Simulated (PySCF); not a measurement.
Gas-phase reaction: Si(NH2)4 = 3 N + HSiNH2 + 5 H

Computed with PySCF and rigid-rotor harmonic-oscillator thermochemistry at 1 bar. † marks an energy on the PBE0/def2-TZVP geometry and frequencies; other levels use their own. MP2 and CCSD(T) freeze the core. 6-31G* has spherical d functions here. Open shells (unrestricted): N (multiplicity 4), H (multiplicity 2); the rest are closed-shell singlets. B3LYP is the form with VWN-RPA correlation. Si(NH2)4, HSiNH2: computed as isolated molecules; such fragments, hydroxides, amides, oligomers or adducts are transient or little studied in the gas. MP2 isn't extrapolated to the basis-set limit. CCSD(T) isn't extrapolated to the basis-set limit.

```csv
level,"ΔH°(298 K), kJ"
B3LYP/def2-TZVP†,2953
CCSD(T)/def2-SVP†,(withheld)
HF/6-31G*,1817
MP2/def2-TZVPP†,(withheld)
PBE/def2-TZVP†,(withheld)
PBE0/def2-TZVP,2948
LDA/def2-TZVP†,3440
ωB97M-V/def2-TZVP†,(withheld)
```

Problem. Complete the blanks.

Solution. 
- CCSD(T)/def2-SVP†, ΔH°(298 K), kJ: 2669
- MP2/def2-TZVPP†, ΔH°(298 K), kJ: 2931
- PBE/def2-TZVP†, ΔH°(298 K), kJ: 3012
- ωB97M-V/def2-TZVP†, ΔH°(298 K), kJ: 2987
